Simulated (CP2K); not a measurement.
**Near-edge X-ray absorption of hydroxycyclopropane by TDDFT**

Aim: the absorption lines of gas-phase hydroxycyclopropane (C K edge), atom by atom, and how they depend on functional, basis and the core-level correction.

Calculated with CP2K 2026.2; linear-response TDDFT with core-valence separation, all-electron GAPW.

## 1. The starting structure

Bond lengths: O1–C2 1.432 Å, C2–C3 1.500 Å, C2–C4 1.500 Å, C3–C4 1.502 Å, O1–H5 0.973 Å, C2–H6 1.085 Å, C3–H7 1.083 Å, C3–H8 1.084 Å, C4–H9 1.084 Å, C4–H10 1.083 Å. Angles: O1–C2–C3 115.2°, O1–C2–C4 115.6°, O1–C2–H6 117.9°, C3–C2–C4 60.1°, C3–C2–H6 117.3°, C4–C2–H6 118.0°, C2–O1–H5 111.0°, C2–C3–C4 60.0°, C2–C3–H7 117.8°, C2–C3–H8 117.9°, C4–C3–H7 118.2°, C4–C3–H8 118.1°, H7–C3–H8 114.4°, C2–C4–C3 59.9°.

## 2. Relaxing the start structure

The start structure is a rough guess, built from the bonding pattern.

The input, run.inp:

```
&GLOBAL
  PROJECT mol
  RUN_TYPE GEO_OPT
  PRINT_LEVEL LOW
  PREFERRED_DIAG_LIBRARY SCALAPACK
&END GLOBAL
&MOTION
  &GEO_OPT
    OPTIMIZER BFGS
    MAX_ITER 60
    MAX_FORCE 6.0E-4
    MAX_DR 6.0E-3
    RMS_DR 3.0E-3
  &END GEO_OPT
&END MOTION
&FORCE_EVAL
  &DFT
    BASIS_SET_FILE_NAME BASIS_MOLOPT_UZH
    POTENTIAL_FILE_NAME POTENTIAL_UZH
    CHARGE 0
    &MGRID
      CUTOFF 320
      REL_CUTOFF 40
    &END MGRID
    &SCF
      EPS_SCF 1.0E-6
      MAX_SCF 60
    &END SCF
    &XC
      &XC_FUNCTIONAL PBE
      &END XC_FUNCTIONAL
    &END XC
  &END DFT
  &SUBSYS
    &CELL
      ABC 12 12 12
      PERIODIC XYZ
    &END CELL
    &TOPOLOGY
      &CENTER_COORDINATES
      &END CENTER_COORDINATES
    &END TOPOLOGY
    &COORD
      O     1.276700   -0.926400   -0.709700
      C     0.386900   -0.448700    0.305500
      C    -1.032000   -0.243100   -0.134500
      C    -0.139400    0.941300    0.103700
      H     2.190200   -0.642200   -0.534700
      H     0.547600   -0.789000    1.323500
      H    -1.818000   -0.443700    0.583100
      H    -1.286300   -0.493800   -1.157700
      H     0.198700    1.498800   -0.761700
      H    -0.324400    1.546900    0.982500
    &END COORD
    &KIND O
      BASIS_SET TZV2P-MOLOPT-PBE-GTH-q6
      POTENTIAL GTH-PBE-q6
    &END KIND
    &KIND C
      BASIS_SET TZV2P-MOLOPT-PBE-GTH-q4
      POTENTIAL GTH-PBE-q4
    &END KIND
    &KIND H
      BASIS_SET TZV2P-MOLOPT-PBE-GTH-q1
      POTENTIAL GTH-PBE-q1
    &END KIND
  &END SUBSYS
&END FORCE_EVAL
```

Command:

```sh
$ OMP_NUM_THREADS=2 cp2k.psmp -i run.inp -o run.out
```

Numbers of over 12 decimals in the logs are rounded to 6 here.

Log:

```text
 [... set-up and first SCF ...]
    13 DIIS/Diag.  0.29E-05    1.1     0.00000094       -36.6160179189 -3.60E-12
  *** SCF run converged in    13 steps ***
  Electronic density on regular grids:        -24.0000000249       -0.0000000249
  Core density on regular grids:               23.9999999985       -0.0000000015
  Total charge density on r-space grids:       -0.0000000264
  Total charge density g-space grids:          -0.0000000264
  Overlap energy of the core charge distribution:               1.97612e-06
[...]
Total charge density on r-space grids:        0.0000000342
  Total charge density g-space grids:           0.0000000342
  Overlap energy of the core charge distribution:               1.68062e-06
  Self energy of the core charge distribution:                -89.974636
  Core Hamiltonian energy:                                     27.435713
  Hartree energy:                                              36.822740
  Exchange-correlation energy:                                -10.902242
  Total energy:                                               -36.618424
 ENERGY| Total FORCE_EVAL ( QS ) energy [hartree]            -36.618424
```

Wall time 2.9 min (2 threads of Arm Neoverse V1, shared host); peak memory 1 GiB.

The optimisation converged. Bond lengths (Å): O1–C2 1.419, C2–C3 1.497, C2–C4 1.511, C3–C4 1.522, O–H 0.973, C–H 1.089 to 1.094.

## 3. C K edge, PBEh(45%), aug-cc-pVDZ

One atom of each bonding pattern is excited: C2 (bonded to 2 C, O and H) and C3 (bonded to 2 C and 2 H). In this conformer some atoms with the same bonds differ in their surroundings; their lines aren't computed.

The input, run.inp:

```
&GLOBAL
  PROJECT mol
  RUN_TYPE ENERGY
  PRINT_LEVEL LOW
  PREFERRED_DIAG_LIBRARY SCALAPACK
&END GLOBAL
&FORCE_EVAL
  &DFT
    BASIS_SET_FILE_NAME EMSL_BASIS_SETS
    POTENTIAL_FILE_NAME POTENTIAL
    AUTO_BASIS RI_XAS MEDIUM
    CHARGE 0
    &MGRID
      CUTOFF 300
      REL_CUTOFF 50
      NGRIDS 5
    &END MGRID
    &QS
      METHOD GAPW
    &END QS
    &POISSON
      PERIODIC NONE
      PSOLVER WAVELET
    &END POISSON
    &SCF
      SCF_GUESS ATOMIC
      EPS_SCF 1.0E-07
      MAX_SCF 60
    &END SCF
    &XC
      &XC_FUNCTIONAL
        &HYB_GGA_XC_PBEH
          _BETA 0.45
        &END HYB_GGA_XC_PBEH
      &END XC_FUNCTIONAL
      &HF
        FRACTION 0.45
        &MEMORY
          MAX_MEMORY 4800
        &END MEMORY
      &END HF
    &END XC
    &XAS_TDP
      &DONOR_STATES
        DEFINE_EXCITED BY_INDEX
        ATOM_LIST 2 3
        STATE_TYPES 1s 1s
        N_SEARCH 4
        LOCALIZE
      &END DONOR_STATES
      TAMM_DANCOFF T
      N_EXCITED 30
      GRID C 150 200
      &KERNEL
        RI_REGION 3
        &XC_FUNCTIONAL
          &HYB_GGA_XC_PBEH
            _BETA 0.45
          &END HYB_GGA_XC_PBEH
        &END XC_FUNCTIONAL
        &EXACT_EXCHANGE
          FRACTION 0.45
        &END EXACT_EXCHANGE
      &END KERNEL
    &END XAS_TDP
    &LOCALIZE
    &END LOCALIZE
  &END DFT
  &SUBSYS
    &CELL
      ABC 12 12 12
      PERIODIC NONE
    &END CELL
    &TOPOLOGY
      &CENTER_COORDINATES
      &END CENTER_COORDINATES
    &END TOPOLOGY
    &COORD
      O     1.273500   -0.976881   -0.675893
      C     0.391280   -0.437797    0.295937
      C    -1.028391   -0.256395   -0.142649
      C    -0.150878    0.960754    0.113991
      H     2.151644   -0.586726   -0.523258
      H     0.569844   -0.789246    1.316286
      H    -1.824336   -0.493038    0.561250
      H    -1.240780   -0.496694   -1.182961
      H     0.193193    1.508332   -0.762238
      H    -0.335077    1.567692    0.999536
    &END COORD
    &KIND O
      BASIS_SET aug-cc-pVDZ
      POTENTIAL ALL
    &END KIND
    &KIND C
      BASIS_SET aug-cc-pVDZ
      POTENTIAL ALL
    &END KIND
    &KIND H
      BASIS_SET aug-cc-pVDZ
      POTENTIAL ALL
    &END KIND
  &END SUBSYS
&END FORCE_EVAL
```

Log:

```text
[banner, memory and clock lines left out]
 [... set-up lines ...]
 [... banner ...]
 TOTAL NUMBERS AND MAXIMUM NUMBERS
  Total number of            - Atomic kinds:                                   3
                             - Atoms:                                         10
                             - Shell sets:                                    62
                             - Shells:                                        66
                             - Primitive Cartesian functions:                110
                             - Cartesian basis functions:                    154
                             - Spherical basis functions:                    146
  Maximum angular momentum of the orbital basis functions:                     2
 SCF PARAMETERS         Density guess:                                    ATOMIC
                        max_scf:                                              60
                        max_scf_history:                                       0
                        max_diis:                                              4
                        eps_scf:                                        1.00E-07
                        eps_scf_history:                                0.00E+00
                        eps_diis:                                       1.00E-01
                        eps_eigval:                                     1.00E-05
                        level_shift [a.u.]:                             0.000000
                        Mixing method:                           DIRECT_P_MIXING
                        No outer SCF
 Extrapolation method: initial_guess
 Number of electrons:                                                         32
 Number of occupied orbitals:                                                 16
 Number of molecular orbitals:                                                16
 Number of orbital functions:                                                146
 Number of independent orbital functions:                                    146
 SCF WAVEFUNCTION OPTIMIZATION
  Step     Update method      Time    Convergence         Total energy    Change
     1 P_Mix/Diag. 0.40E+00    8.3     0.39127287      -194.0021775619 -1.94E+02
     2 P_Mix/Diag. 0.40E+00    2.1     0.25352406      -193.4146570662  5.88E-01
     3 P_Mix/Diag. 0.40E+00    2.1     0.17752300      -193.1611373904  2.54E-01
     4 P_Mix/Diag. 0.40E+00    2.1     0.12180440      -193.0475001340  1.14E-01
     5 P_Mix/Diag. 0.40E+00    2.1     0.08300646      -192.9935941459  5.39E-02
     6 DIIS/Diag.  0.47E-02    2.1     0.06865831      -192.9665322287  2.71E-02
     7 DIIS/Diag.  0.57E-03    2.1     0.00185164      -192.9337508797  3.28E-02
     8 DIIS/Diag.  0.60E-03    2.1     0.00072236      -192.9337511307 -2.51E-07
     9 DIIS/Diag.  0.89E-04    2.1     0.00016831      -192.9337516349 -5.04E-07
    10 DIIS/Diag.  0.55E-04    2.1     0.00008737      -192.9337516401 -5.23E-09
    11 DIIS/Diag.  0.49E-05    2.2     0.00000315      -192.9337516466 -6.47E-09
    12 DIIS/Diag.  0.15E-05    2.2     0.00000136      -192.9337516466 -3.88E-11
    13 DIIS/Diag.  0.10E-05    2.2     0.00000054      -192.9337516466 -5.23E-12
    14 DIIS/Diag.  0.76E-06    2.2     0.00000024      -192.9337516466 -5.40E-13
    15 DIIS/Diag.  0.18E-06    2.1     0.00000006      -192.9337516466 -1.99E-13
  *** SCF run converged in    15 steps ***
  Electronic density on regular grids:        -24.5177518982        7.4822481018
  Core density on regular grids:               32.0000000000       -0.0000000000
  Hard and soft densities (Lebedev):         -166.8213074562     -159.3390589571
  Total Rho_soft + Rho1_hard - Rho1_soft      -32.0000003972
  Total charge density (r-space):              -0.0000003972
  Total Rho_soft + Rho0_soft (g-space):        -0.0000004567
  Overlap energy of the core charge distribution:               4.73164e-06
  Self energy of the core charge distribution:               -168.711204
  Core Hamiltonian energy:                                    -25.481113
  Hartree energy:                                              60.110770
  Exchange-correlation energy:                                 -6.631759
  Hartree-Fock Exchange energy:                               -11.654182
  GAPW| Exc from hard and soft atomic rho1:                    -8.616334
  GAPW| local Eh = 1 center integrals:                        -31.949934
  Total energy:                                              -192.933752
  !===========================================================================!
  !                              XAS TDP                                      !
  !    Starting TDDFPT driven X-rays absorption spectroscopy calculations     !
  !===========================================================================!
  # Create and initialize the XAS_TDP environment
 LOCALIZE| The spread relative to a set of orbitals is computed
 LOCALIZE| Orbitals to be localized: Those with index between          1 and        4
 LOCALIZE| Spread defined by the Berry phase operator
 LOCALIZE| Optimal unitary transformation generated by Jacobi algorithm
  XAS_TDP| Reference calculation: Restricted Closed-Shell Kohn-Sham
  XAS_TDP| Tamm-Dancoff Approximation (TDA): On
  XAS_TDP| Transition Dipole Representation: VELOCITY
  XAS_TDP| EPS_PGF_XAS: 1.0E-05 (= EPS_PGF_ORB)
  XAS_TDP| EPS_FILTER: 1.0E-10
  XAS_TDP| Radial Grid(s) Info: Kind,  na,  nr
                                   C, 150, 200
  XAS_TDP| RI Region's Radius:  3.00 Ang
  XAS_TDP| XC Kernel Functional(s) used for the kernel:
 [... set-up lines ...]
  XAS_TDP| Exact Exchange Kernel: Yes
  EXACT_EXCHANGE| Scale: 0.450
  EXACT_EXCHANGE| Potential : Coulomb
  EXACT_EXCHANGE| EPS_SCREENING: 1.0E-08
  XAS_TDP| Overlap matrix occupation:  1.00
  # Localizing core orbitals for better identification
    Spread Functional     sum_in -w_i ln(|z_in|^2)    sum_in w_i(1-|z_in|^2)
                          sum_in w_i(1-|z_in|^2)/n
    Initial Spread (Berry) :                 0.5902210198        0.5886300467
                                             0.1471575117
    Localization by iterative Jacobi rotation
    Localization  for spin   1 converged in      2 iterations
    Spread Functional     sum_in -w_i ln(|z_in|^2)    sum_in w_i(1-|z_in|^2)
                          sum_in w_i(1-|z_in|^2)/n
    Total Spread (Berry) :                   0.3487273811        0.3483193235
                                             0.0870798309
  # Diagonalize localized MOs wrt the KS matrix in the subspace of each excited
    atom for better donor state identification.
  # Assign the relevant subset of the    4  lowest energy MOs to excited atoms
                    Associated    Associated        Distance to   MO spread (Ang^2)
  Spin  MO index    atom index     atom kind    MO center (Ang)   -w_i ln(|z_ij|^2)
     1         2             2             C          8.294E-05           2.755E-02
     1         4             3             C          8.244E-05           2.756E-02
  # Integrating the xc kernel on the atomic grids ...
      Excited atom, natoms in RI_REGION:
                 2                   10
                 3                    9
  # Computing the RI 3-center Coulomb integrals ...
  # Computing the RI 3-center Exchange integrals for batch    1(/   1) of 2 atoms of kind: C
  # Start of calculations for donor state of type 1s for atom   2 of kind C
    The following localized MO(s) have been associated with the donor state(s)
    based on the overlap with the components of a minimal STO basis:
                                             Spin   MO index     overlap(sum)
                                                1          2          0.99201
    The next best overlap for spin 1 is 0.00000 for MO with index    1
    Mulliken population analysis retricted to the associated MO(s) yields:
                                                  Spin  MO index     charge
                                                     1         2      0.992
    Calculations done:
    First singlet XAS excitation energy (eV):                285.124998
  # Start of calculations for donor state of type 1s for atom   3 of kind C
    The following localized MO(s) have been associated with the donor state(s)
    based on the overlap with the components of a minimal STO basis:
                                             Spin   MO index     overlap(sum)
                                                1          4          0.99185
    The next best overlap for spin 1 is 0.00000 for MO with index    1
    Mulliken population analysis retricted to the associated MO(s) yields:
                                                  Spin  MO index     charge
                                                     1         4      0.992
    Calculations done:
    First singlet XAS excitation energy (eV):                284.024960
  !===========================================================================!
  !     End of TDDFPT driven X-rays absorption spectroscopy calculations      !
  !===========================================================================!
 ENERGY| Total FORCE_EVAL ( QS ) energy [hartree]           -192.933752
```

Run time: 48 s. Hardware: 2 threads; peak memory 1.4 GiB.

146 basis functions. The leading line of an atom is its first one with 35 % of the strongest within 2.5 eV of its lowest line over the strength cut. The first lines with a strength over 0.0015, states within 0.01 eV together:

```csv
atom,energy (eV),states,"strength, one atom"
"C2 (bonded to 2 C, O and H)",285.12,1,0.0190
,285.94,1,0.0078
,286.23,1,0.0097
,286.52,1,0.0088
,286.57,1,0.0233
,286.78,1,0.0127
,287.59,1,0.0082
C3 (bonded to 2 C and 2 H),284.02,1,0.0083
,284.41,1,0.0107
,284.57,1,0.0119
,284.97,1,0.0032
,285.27,1,0.0121
,285.51,1,0.0173
,285.96,1,0.0031
```

On this uncorrected scale the thresholds (GW2X ionisation energy less its shift, from the run below) lie at C2 287.4 and C3 285.9 eV; lines above them are discretised continuum.

Broadened with Gaussians of full width 0.5 eV, alike atoms added (oscillator strength per eV; rows of zeros left out):

```csv
E (eV),sum,C2,C3
283.50,0.001,0.000,0.001
283.75,0.007,0.000,0.007
284.00,0.019,0.000,0.019
284.25,0.031,0.000,0.031
284.50,0.042,0.000,0.041
284.75,0.034,0.008,0.026
285.00,0.051,0.030,0.021
285.25,0.070,0.030,0.040
285.50,0.055,0.009,0.046
285.75,0.035,0.012,0.024
286.00,0.040,0.027,0.013
286.25,0.064,0.046,0.018
286.50,0.101,0.076,0.025
286.75,0.084,0.064,0.019
287.00,0.034,0.021,0.013
287.25,0.024,0.009,0.015
287.50,0.039,0.027,0.012
287.75,0.049,0.038,0.011
288.00,0.042,0.023,0.019
288.25,0.040,0.015,0.025
288.50,0.040,0.015,0.025
288.75,0.037,0.011,0.026
289.00,0.026,0.007,0.019
289.25,0.014,0.006,0.008
289.50,0.020,0.009,0.011
289.75,0.040,0.018,0.023
290.00,0.034,0.018,0.017
290.25,0.022,0.014,0.008
290.50,0.030,0.024,0.006
290.75,0.031,0.027,0.004
291.00,0.031,0.023,0.008
291.25,0.057,0.042,0.016
291.50,0.058,0.044,0.014
291.75,0.037,0.030,0.008
292.00,0.019,0.009,0.010
```

## 4. GW2X correction, C K edge

Changed: GW2X switched on. The orbitals of the earlier run with this functional and basis are copied in, so most of the SCF is skipped.

run.inp: that of step 3 with these lines changed.

```diff
@@ -25,3 +25,3 @@
     &SCF
-      SCF_GUESS ATOMIC
+      SCF_GUESS RESTART
       EPS_SCF 1.0E-07
@@ -64,2 +64,4 @@
       &END KERNEL
+      &GW2X
+      &END GW2X
     &END XAS_TDP
```

Log:

```text
 [... SCF ...]
 Total energy:                                              -192.933752
 [...]
  # Start of calculations for donor state of type 1s for atom   2 of kind C
    The following localized MO(s) have been associated with the donor state(s)
    based on the overlap with the components of a minimal STO basis:
                                             Spin   MO index     overlap(sum)
                                                1          2          0.99201
    The next best overlap for spin 1 is 0.00000 for MO with index    1
    Mulliken population analysis retricted to the associated MO(s) yields:
                                                  Spin  MO index     charge
                                                     1         2      0.992
    - GW2X correction for donor MO with spin  1 and MO index    2:
                             iteration                convergence (eV)
                                     1                       11.618627
                                     2                        1.478397
                                     3                        0.011278
                                     4                        0.000001
      Final GW2X shift for this donor MO (eV):   5.968417
    Calculations done:
    First singlet XAS excitation energy (eV):                291.093416
    Ionization potentials for XPS (GW2X):                    293.338753
  # Start of calculations for donor state of type 1s for atom   3 of kind C
    The following localized MO(s) have been associated with the donor state(s)
    based on the overlap with the components of a minimal STO basis:
                                             Spin   MO index     overlap(sum)
                                                1          4          0.99185
    The next best overlap for spin 1 is 0.00000 for MO with index    1
    Mulliken population analysis retricted to the associated MO(s) yields:
                                                  Spin  MO index     charge
                                                     1         4      0.992
    - GW2X correction for donor MO with spin  1 and MO index    4:
                             iteration                convergence (eV)
                                     1                       11.547556
                                     2                        1.500323
                                     3                        0.011874
                                     4                        0.000001
      Final GW2X shift for this donor MO (eV):   6.029620
    Calculations done:
    First singlet XAS excitation energy (eV):                290.054582
    Ionization potentials for XPS (GW2X):                    291.899297
  !===========================================================================!
  !     End of TDDFPT driven X-rays absorption spectroscopy calculations      !
  !===========================================================================!
 ENERGY| Total FORCE_EVAL ( QS ) energy [hartree]           -191.929659
```

The job ended after 19 s (2 threads; peak memory 1.4 GiB).

The closing ENERGY line (-191.930 Ha) differs from the SCF total energy (-192.934 Ha); it is printed after the GW2X step and isn't used here.

Against PBEh(45%) in aug-cc-pVDZ, the leading lines move by +5.97 eV (C2, to 291.09) and +6.04 eV (C3, to 290.06).

```csv
atom,GW2X shift (eV),core ionisation energy (eV),leading line (eV),term value (eV)
C2,5.97,293.34,291.09,2.25
C3,6.03,291.90,290.06,1.84
```

(Part 1 of 2 ends here.)

[Banner, clock and machine lines of the logs are left out without a mark of their own.]

[Logs are printed without paths, hosts, clocks, repeated set-up lines and the standing remarks that a program may print on its own settings, such as how far it seeks lower states.]

[Hosts, paths, dates, database ids (printed as entryN), source tags and the programs' standing remarks are cut or masked in the printed files.]
